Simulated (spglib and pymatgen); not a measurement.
# CaHo(FeO3)2 structure problem

```yaml
crystal:
  lattice:
    - [7.63755, 0.00000, 0.00000]
    - [0.00000, 5.56067, 0.00000]
    - [0.00000, 0.00000, 5.33584]
  atoms:
    - { symbol: Ca, position: [0.00000, 0.19794, 0.48923] }
    - { symbol: Ca, position: [0.50000, 0.80206, 0.98923] }
    - { symbol: Ho, position: [0.00000, 0.68235, 0.01794] }
    - { symbol: Ho, position: [0.50000, 0.31765, 0.51794] }
    - { symbol: Fe, position: [0.25035, 0.24432, 0.00100] }
    - { symbol: Fe, position: [0.24965, 0.75568, 0.50100] }
    - { symbol: Fe, position: [0.74965, 0.24432, 0.00100] }
    - { symbol: Fe, position: [0.75035, 0.75568, 0.50100] }
    - { symbol: O, position: [0.50000, 0.22376, 0.10794] }
    - { symbol: O, position: [0.00000, 0.77624, 0.60794] }
    - { symbol: O, position: [0.19701, 0.94250, 0.19389] }
    - { symbol: O, position: [0.30299, 0.05750, 0.69389] }
    - { symbol: O, position: [0.80299, 0.94250, 0.19389] }
    - { symbol: O, position: [0.69701, 0.05750, 0.69389] }
    - { symbol: O, position: [0.20230, 0.45866, 0.28952] }
    - { symbol: O, position: [0.29770, 0.54134, 0.78952] }
    - { symbol: O, position: [0.79770, 0.45866, 0.28952] }
    - { symbol: O, position: [0.70230, 0.54134, 0.78952] }
    - { symbol: O, position: [0.50000, 0.71761, 0.41591] }
    - { symbol: O, position: [0.00000, 0.28239, 0.91591] }
```

**Question.** Convert this structure to an XYZ file.

**Answer.** 
```xyz
20
Lattice="7.6376 0.0000 0.0000 0.0000 5.5607 0.0000 0.0000 0.0000 5.3358" Properties=species:S:1:pos:R:3 pbc="T T T"
Ca     0.0000     1.1007     2.6105
Ca     3.8188     4.4600     5.2784
Ho     0.0000     3.7943     0.0957
Ho     3.8188     1.7663     2.7636
Fe     1.9121     1.3586     0.0053
Fe     1.9067     4.2021     2.6733
Fe     5.7255     1.3586     0.0053
Fe     5.7308     4.2021     2.6733
O      3.8188     1.2443     0.5760
O      0.0000     4.3164     3.2439
O      1.5047     5.2409     1.0346
O      2.3141     0.3197     3.7025
O      6.1329     5.2409     1.0346
O      5.3234     0.3197     3.7025
O      1.5451     2.5505     1.5448
O      2.2737     3.0102     4.2128
O      6.0925     2.5505     1.5448
O      5.3639     3.0102     4.2128
O      3.8188     3.9904     2.2192
O      0.0000     1.5703     4.8871
```

Coordinates from mp-1041214 of the Materials Project (computed, not measured). (spglib and pymatgen; tolerance 0.01 Å.)
